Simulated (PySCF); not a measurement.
Gas-phase reaction: 2 SnF₄ + 3 Cl₂ = 2 SnCl₃ + 4 F₂

Method: PySCF energies plus ideal-gas RRHO corrections (1 bar). † marks an energy on the PBE0/def2-TZVP geometry and frequencies. MP2 freezes the core. Open shells (unrestricted): SnCl₃ (multiplicity 2); the rest are closed-shell singlets. Sn: scalar-relativistic def2 core potential, no spin-orbit coupling. SnCl₃: computed as isolated molecules; such fragments, hydroxides, amides, oligomers or adducts are transient or little studied in the gas. MP2 isn't extrapolated to the basis-set limit.

r2SCAN/def2-TZVP† gives ΔH°(298 K) = 1543 kJ.

Problem. What do MP2/def2-TZVPP†, M06-2X/def2-TZVP†, HF/def2-TZVP† give?

Solution. MP2/def2-TZVPP†: 1673 kJ; M06-2X/def2-TZVP†: 1655 kJ; HF/def2-TZVP†: 1668 kJ. For scale, ΔH°(298 K) is 1543 kJ at this level, 1587 kJ at ωB97M-V/def2-TZVP†, and runs from 928 to 1673 kJ over the 17 levels computed.
